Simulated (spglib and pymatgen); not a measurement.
# Ba₂TaBiO₆ in C2/m

Space group C2/m (No. 12); a = 10.574 Å, b = 6.107 Å, c = 6.167 Å, α = 90.00°, β = 125.28°, γ = 90.00°

```json
[
 {"atom": "Ba", "site": "4i", "symmetry": "m", "x": "0.2491", "y": "0.0000", "z": "0.2449"},
 {"atom": "Ta", "site": "2b", "symmetry": "2/m", "x": "0.0000", "y": "0.5000", "z": "0.0000"},
 {"atom": "Bi", "site": "2c", "symmetry": "2/m", "x": "0.5000", "y": "0.5000", "z": "0.5000"},
 {"atom": "O", "site": "8j", "symmetry": "1", "x": "0.4671", "y": "0.2323", "z": "0.1947"},
 {"atom": "O", "site": "4i", "symmetry": "m", "x": "0.2709", "y": "0.0000", "z": "0.7106"}
]
```

**Question.** List all atoms of the conventional cell.

**Answer.** 20 atoms, in fractional coordinates:

| atom | x | y | z |
|---|---|---|---|
| Ba | 0.2491 | 0.0000 | 0.2449 |
| Ba | 0.2509 | 0.5000 | 0.7551 |
| Ba | 0.7491 | 0.5000 | 0.2449 |
| Ba | 0.7509 | 0.0000 | 0.7551 |
| Ta | 0.0000 | 0.5000 | 0.0000 |
| Ta | 0.5000 | 0.0000 | 0.0000 |
| Bi | 0.0000 | 0.0000 | 0.5000 |
| Bi | 0.5000 | 0.5000 | 0.5000 |
| O | 0.0329 | 0.2677 | 0.8053 |
| O | 0.0329 | 0.7323 | 0.8053 |
| O | 0.4671 | 0.2323 | 0.1947 |
| O | 0.4671 | 0.7677 | 0.1947 |
| O | 0.5329 | 0.2323 | 0.8053 |
| O | 0.5329 | 0.7677 | 0.8053 |
| O | 0.9671 | 0.2677 | 0.1947 |
| O | 0.9671 | 0.7323 | 0.1947 |
| O | 0.2291 | 0.5000 | 0.2894 |
| O | 0.2709 | 0.0000 | 0.7106 |
| O | 0.7291 | 0.0000 | 0.2894 |
| O | 0.7709 | 0.5000 | 0.7106 |

Structure: Materials Project mp-545544, relaxed with DFT. (spglib and pymatgen; tolerance 0.01 Å.)
